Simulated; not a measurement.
# How far to go with the k-point mesh at a smearing width of 0.05 eV: PtSe2 (P3m1, 3 atoms in the cell)

```
PtSe2
1.0
    1.85940    -3.22058     0.00000
    1.85940     3.22058     0.00000
    0.00000     0.00000     5.06476
Pt Se
1 2
Direct
  0.00000   0.00000   0.00987
  0.33333   0.66667   0.25500
  0.66667   0.33333   0.74500
```

Method: PBE (plane waves, PAW).

Base settings: basis.ecutwfc = 420 eV; kpoints.mp_grid.grid = 8 8 5; hamiltonian.xc = pbe; hamiltonian.pseudopotentials = {kind: paw} (the program's default PAW files); scf.occupations.method = fermi_dirac; scf.occupations.width = 0.01 eV.

In this ladder: scf.occupations.width = 0.05 eV.

The second cell is the first with its lattice scaled by 0.98.

The count of work is k-points × plane waves × bands × iterations; it is no time. Core times come from one kind of shared machine, to one figure; runs under 30 s give none.

The starting cell has typed, rounded lattice constants, without a prior relaxation at this level. Its lattice was rescaled by up to half a per cent. One atom was moved a little off its site on purpose. Spin polarisation is off. In the base run, with a pressure of about 6 GPa the cell is away from its equilibrium volume at this level. The program's pressure includes its estimate of the finite-basis (Pulay) stress.

```csv
kpoints.mp_grid.grid,free energy less the last step's (meV/atom),energy of the compressed cell less the first (meV/atom),pressure (GPa),largest difference of a force vector from the last step's (eV/Å),count of work / last,core time / last (rough)
4 4 3,-17.46,77.88,5.85,0.111,0.010,–
5 5 4,-1.97,79.86,6.10,0.069,0.019,–
6 6 4,-0.69,80.31,6.15,0.036,0.027,–
8 8 5,-0.46,80.16,6.13,0.037,0.045,–
9 9 6,-0.03,80.26,6.15,0.008,0.070,–
11 11 7,-0.14,80.35,6.16,0.002,0.11,–
14 14 9,-0.06,80.29,6.15,0.003,0.21,–
16 16 11,0.02,80.32,6.15,0.002,0.32,0.4
20 20 13,0.02,80.33,6.15,0.000,0.57,0.7
24 24 16,0.00,80.32,6.15,0.000,1.0,1
```

Coarsest kpoints.mp_grid.grid that holds the pressure within 0.1 GPa of the last step, with all finer ones: 5 5 4, at 0.019 of the last step's count of work; the step before is off by 0.30 GPa.

Coarsest kpoints.mp_grid.grid that holds the forces within 0.005 eV/Å of the last step, with all finer ones: 11 11 7, at 0.11 of the last step's count of work; the step before is off by 0.008 eV/Å.

Coarsest kpoints.mp_grid.grid that holds the free energy within 1 meV/atom of the last step, with all finer ones: 6 6 4, at 0.027 of the last step's count of work; the step before is off by 2.0 meV/atom.

The energy difference between the two cells stays within 1 meV/atom of the last step's from 5 5 4 on, the total only from 6 6 4 on: much of the error is common to both cells and cancels.

Keys are those of the program.
